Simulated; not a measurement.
This concerns the energy change on adding H to slab B from H2 (gas). Reaction: cell B + 1/2 H2 (gas) → cell A. A negative value means that the right-hand side lies lower.

Cell A: a slab of TiN (rock salt, Fm-3m) cut along (100), 11 atoms, square cell of 3.00 Å (9.0 Å²), symmetry P4mm, 10.0 Å thick under 16 Å of vacuum, in-plane vectors held at the crystal's; planes from bottom to top: TiN × 4 | Ti | N | H, its two faces unlike (dipole correction applied); added, foreign or displaced atoms, above the top plane: H bound to 1 N at 1.05 Å; partly filled levels (a metallic host or states in the gap) with PBE; against B it holds H more, on a cell with two atoms a plane; spin state with PBE: run without spin, k-point mesh 10×10×1.
```
CELL_PARAMETERS angstrom
      3.00310     0.00000     0.00000
      0.00000     3.00310     0.00000
      0.00000     0.00000    25.51575
ATOMIC_POSITIONS crystal
  Ti 0.00000 0.00000 0.31570
  N  0.50000 0.50000 0.30868
  N  0.00000 0.00000 0.39471
  Ti 0.50000 0.50000 0.39367
  Ti 0.00000 0.00000 0.47823
  N  0.50000 0.50000 0.47808
  N  0.00000 0.00000 0.56036
  Ti 0.50000 0.50000 0.55943
  Ti 0.00000 0.00000 0.63924
  N  0.50000 0.50000 0.65858
  H  0.50000 0.50000 0.69958
```

Cell B: a slab of TiN (rock salt, Fm-3m) cut along (100), 10 atoms, square cell of 3.00 Å (9.0 Å²), symmetry P4/mmm, 8.6 Å thick under 16 Å of vacuum, in-plane vectors held at the crystal's; planes from bottom to top: TiN × 5; all atoms within 0.5 Å of the crystal's sites, so no reconstruction; partly filled levels (a metallic host or states in the gap) with PBE; spin state with PBE: no moments, k-point mesh 10×10×1.
```xyz
10
Lattice="3.0031 0.0000 0.0000 0.0000 3.0031 0.0000 0.0000 0.0000 24.4941" Properties=species:S:1:pos:R:3 pbc="T T T"
Ti     0.0000     0.0000     8.1149
N      1.5016     1.5016     7.9359
N      0.0000     0.0000    10.1229
Ti     1.5016     1.5016    10.1186
Ti     0.0000     0.0000    12.2470
N      1.5016     1.5016    12.2470
N      0.0000     0.0000    14.3711
Ti     1.5016     1.5016    14.3755
Ti     0.0000     0.0000    16.3792
N      1.5016     1.5016    16.5582
```

Reference: an isolated H2 molecule (singlet) in a box of 11 × 11 × 13 Å.

Plane-wave PAW calculations with the program, its default PAW set, cutoff 420 eV, 500 eV for r2SCAN. The structures are at rest with PBE, within the held lattices; other levels are single points on them. Neutral cells; Fermi-Dirac smearing of at most 0.05 eV in the solids, energies taken to zero width. The lattices are those relaxed with PBE, so at other levels the solids can be strained, which adds to the spread. A dispersion term (D3(BJ), or D4 for r2SCAN) was computed beside these levels and is taken off wherever the name lacks it. Nuclei at rest; no vibrational terms. The structures are the rest points that the relaxations reached, not proven lowest. Values are for these cell sizes. Cell A has symmetry P4mm and got no random move, so less symmetric positions, which may lie lower, weren't tried.

Question: Give the value at the level PBE.

Answer: 0.79 eV, for cell B + 1/2 H2 (gas) → cell A.

Question: What do the other levels give, and how wide is the spread?

Answer: 
| Method | value (eV) | less PBE |
|---|---|---|
| r2SCAN | 0.90 | 0.11 |

The levels span 0.11 eV, from PBE (0.79) to r2SCAN (0.90).
